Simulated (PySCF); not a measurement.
Gas-phase reaction: 3 SiCl₂F₂ + 2 CF₄ → 3 SiF₄ + 3 Cl₂ + 2 CF

Computed with PySCF and rigid-rotor harmonic-oscillator thermochemistry at 1 bar. † marks an energy on the PBE0/def2-TZVP geometry and frequencies; other levels use their own. MP2 and CCSD(T) freeze the core. 6-31G* has spherical d functions here. Open shells (unrestricted): CF (multiplicity 2, electronic degeneracy 4); the rest are closed-shell singlets. Spin-orbit splitting is ignored; it lowers the true energy and changes the entropy of CF. B3LYP is the form with VWN-RPA correlation. MP2 isn't extrapolated to the basis-set limit; its ΔH°(298 K) is 1217.1 kJ in def2-SVP and 1011.9 kJ in def2-TZVPP. CCSD(T) isn't extrapolated to the basis-set limit; its ΔH°(298 K) is 1144.5 kJ in def2-SVP and 936.9 kJ in def2-TZVPP. The harmonic model lacks anharmonicity and excited electronic states, which grow with temperature; levels with a mode under 35 cm⁻¹ are left out.

```csv
level,"ΔE electronic, kJ","ΔH°(298 K), kJ","ΔS°(298 K), J/K","ΔG°(1200 K), kJ"
B3LYP/def2-TZVP†,915,885,454,344
CCSD(T)/def2-TZVPP†,966,937,454,396
HF/6-31G*,959,923,461,370
HF/def2-TZVP†,813,783,454,242
MP2/def2-SVP†,1247,1217,454,676
MP2/def2-TZVPP†,1041,1012,454,471
r2SCAN/def2-TZVP†,1053,1023,454,482
```
ΔH° is lowest at HF/def2-TZVP† and highest at MP2/def2-SVP†. No reference value is set beside these.
